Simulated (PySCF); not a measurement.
Mg(OMe)(GeH3), SMILES [O]([Mg][GeH3])C, singlet, PBE0/def2-SVP optimised geometry. Atoms within 1.6 Å of the plane z = 0.6 Å (x, y, z in Å): Mg1 (-1.57, -2.07, 1.96), Ge7 (-0.57, -0.75, 0.00), H8 (-0.98, 0.75, 0.00), H9 (0.98, -0.75, 0.00).

Method: PBE0/def2-TZVP (PySCF).

Map of the electron localisation function on the plane z = 0.6 Å:

```
|                             |
|                             |
|                             |
|        ....                 |
|      :=***+=:               |
|    .-*%@@@%#+:              |
|    -#@@@@@@@%=.             |
|   :+%@@@@@@@%*:             |
|   :*@@@@@@@@@*:             |
|   -*@@@@@@@@@*:             |
|   :+%@@@@@@@%+:             |
|   .=#@@@@@@@#=:. ..::..     |
|   .-+#%@@@@#*-:.:-=+++-.    |
|   .:=*#%%#*+=-:-=*#%%%#=.   |
|   .:-=+*+=-::--=#%@@@@@#-   |
|  ..:-=+=-....:=*%@@@@@@%+.  |
| .:-==++-......=#@@@@@@@@*.  |
|.:-=+**+-..::..=#@@@@@@@@#:  |
|:=+*###*-..::..=#@@@@@@@@#:  |
|-+##%%%#+:....:=#@@@@@@@@*.  |
|=*#%@@@%#+:..:-+*%@@@@@@%=.  |
|=*%%@@@@%%*====++*%%@@@%*:   |
|=*%%@@@@@@%##*+===+*###+-    |
|-+#%%%@@@@@%%*+=-:--==-:.    |
|:=*##%%%@@@%%#+-:......      |
|.:=**##%%@@@%#+-..           |
| .-=+*#%%%@%%*=:.            |
|  .:=+*#%%%%#+-:.            |
|   .:-=*####*=:.             |
```
Scale: ten equal steps from 0.000 (start of ' ') to 0.997 (end of '@'), in the order ' .:-=+*#%@'; x runs from -3.00 to 3.00, y from -3.00 (bottom) to 3.00 (top).
